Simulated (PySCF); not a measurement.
Gas-phase reaction: 2 N2 + 3 CH2 → 3 HCN + NH3

Method: PySCF energies plus ideal-gas RRHO corrections (1 bar). 'Table' is the NASA 1993 thermochemical table (part measured, part estimated). † marks an energy on the PBE0/def2-TZVP geometry and frequencies. Open shells (unrestricted): CH2 (multiplicity 3); the rest are closed-shell singlets. The table's entry may be an old estimate for CH2 (not checked at source).

ωB97M-V/def2-TZVP† gives ΔH°(298 K) = -819.3 kJ.

Q: What does PBE/def2-TZVP† give, and where does the table lie?

A: PBE/def2-TZVP†: -825.7 kJ. Table: -807.3 kJ.
